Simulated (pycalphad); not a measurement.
All values are pycalphad results on the COST 507 light-alloy database (1999) (1 atm), not direct measurements. These are 1990s assessments: newer ones move some temperatures and phases. Amounts are mole fractions of atoms. Kinetics are ignored, which matters at the lower temperatures.

**Question.** Give the equilibrium state of Ti-2.995Ta (wt.%) at 1950 K.

**Answer.** LIQUID, fraction 0.701, with 2.5 Ta wt.%; BCC_A2, fraction 0.299, with 4.0 Ta wt.%.

**Question.** Give the equilibrium state of Ti-2.995Ta (wt.%) at 500 K.

**Answer.** HCP_A3, fraction 0.997, with 2.0 Ta wt.%; BCC_A2, fraction 0.003, with 98.6 Ta wt.%.

BCC_A2 is bcc; HCP_A3 is hcp.
